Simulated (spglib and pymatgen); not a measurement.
Total pair distribution g(r) of the ideal crystal, all pairs weighted alike, broadened by a Gaussian of σ = 0.08 Å:

(r (Å), g(r)): (1.1, 0.00); (1.2, 0.04); (1.3, 0.43); (1.4, 1.02); (1.5, 0.51); (1.6, 0.05); (1.7, 0.00); (1.8, 0.04); (1.9, 0.60); (2.0, 1.92); (2.1, 1.47); (2.2, 0.85); (2.3, 1.75); (2.4, 2.02); (2.5, 0.55); (2.6, 0.21); (2.7, 0.88); (2.8, 0.91); (2.9, 0.49); (3.0, 1.45); (3.1, 1.67); (3.2, 1.45); (3.3, 2.15); (3.4, 1.46); (3.5, 0.47); (3.6, 0.80); (3.7, 0.72); (3.8, 0.52); (3.9, 1.24); (4.0, 1.13); (4.1, 0.37); (4.2, 0.21); (4.3, 0.66); (4.4, 1.07); (4.5, 1.67); (4.6, 1.30); (4.7, 0.83); (4.8, 0.73); (4.9, 1.00); (5.0, 1.46); (5.1, 1.15); (5.2, 1.09); (5.3, 1.18); (5.4, 0.78); (5.5, 0.86); (5.6, 1.12); (5.7, 1.19); (5.8, 0.78); (5.9, 0.59); (6.0, 1.31)

Task: Which structure gives this pair distribution?
A) Sc2CCl2, P-3m1 (No. 164), a = b = 3.4439 Å, c = 10.0712 Å, α = β = 90.00°, γ = 120.00°
B) ScCo3C, Pm-3m (No. 221), a = b = c = 3.7809 Å, α = β = γ = 90.00°
C) ScFeC2, P4/nmm, origin choice 1 (No. 129), a = b = 3.3542 Å, c = 7.3150 Å, α = β = γ = 90.00°
D) Sc6FeTe2, P-62m (No. 189), a = b = 7.7316 Å, c = 3.8482 Å, α = β = 90.00°, γ = 120.00°

Result: C, ScFeC2, P4/nmm, origin choice 1 (No. 129), a = b = 3.3542 Å, c = 7.3150 Å, α = β = γ = 90.00°

Other candidates: Sc2CCl2, DFT-relaxed, Materials Project mp-28479; Sc6FeTe2, DFT-relaxed, Materials Project mp-10445; ScCo3C, DFT-relaxed, Materials Project mp-10270.

Structure: Materials Project mp-1080113, relaxed with DFT. Worked out with spglib and pymatgen to 0.01 Å.
